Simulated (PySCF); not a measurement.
Gas-phase reaction: SiF4 + SiCl2 ⇌ SiCl2F2 + SiF2

Method: PySCF energies (xtb for GFN2) plus ideal-gas RRHO corrections (1 bar). † marks an energy on the PBE0/def2-TZVP geometry and frequencies; other levels use their own. MP2 freezes the core. 6-31G* has spherical d functions here. All species are closed-shell singlets. B3LYP is the form with VWN-RPA correlation. MP2 isn't extrapolated to the basis-set limit.

| level | ΔH°(298 K), kJ |
|---|---|
| B3LYP/6-31G* | 16 |
| GFN2-xTB | [?] |
| M06-2X/def2-TZVP† | 22 |
| MP2/def2-TZVPP† | 13 |
| PBE0/def2-QZVP† | [?] |
| PBE0/def2-TZVP | [?] |
| LDA/def2-TZVP† | 10 |

Question: Fill in the missing entries.

Answer: 
- GFN2-xTB, ΔH°(298 K), kJ: 34
- PBE0/def2-QZVP†, ΔH°(298 K), kJ: 14
- PBE0/def2-TZVP, ΔH°(298 K), kJ: 14
